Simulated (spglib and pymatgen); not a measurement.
Ta₃VSe₆ in P6₃22

Space group P6₃22 (No. 182); a = b = 6.021 Å, c = 12.871 Å, α = β = 90.00°, γ = 120.00°

| atom | site | symmetry | x | y | z |
|---|---|---|---|---|---|
| Ta | 2a | 32. | 0.0000 | 0.0000 | 0.0000 |
| Ta | 4f | 3.. | 0.3333 | 0.6667 | 0.0002 |
| V | 2c | 3.2 | 0.3333 | 0.6667 | 0.2500 |
| Se | 12i | 1 | 0.3329 | 0.0035 | 0.1289 |

Task: Expand the sites to the full conventional cell.

Result: 20 atoms, in fractional coordinates:

```
atom       x       y       z
----  ------  ------  ------
Ta    0.0000  0.0000  0.0000
Ta    0.0000  0.0000  0.5000
Ta    0.3333  0.6667  0.0002
Ta    0.3333  0.6667  0.4998
Ta    0.6667  0.3333  0.5002
Ta    0.6667  0.3333  0.9998
V     0.3333  0.6667  0.2500
V     0.6667  0.3333  0.7500
Se    0.0035  0.3329  0.8711
Se    0.0035  0.6706  0.6289
Se    0.3294  0.3329  0.6289
Se    0.3294  0.9965  0.8711
Se    0.3329  0.0035  0.1289
Se    0.3329  0.3294  0.3711
Se    0.6671  0.6706  0.8711
Se    0.6671  0.9965  0.6289
Se    0.6706  0.0035  0.3711
Se    0.6706  0.6671  0.1289
Se    0.9965  0.3294  0.1289
Se    0.9965  0.6671  0.3711
```

Coordinates from mp-1188354 of the Materials Project (computed, not measured). Analysis: spglib and pymatgen, 0.01 Å.
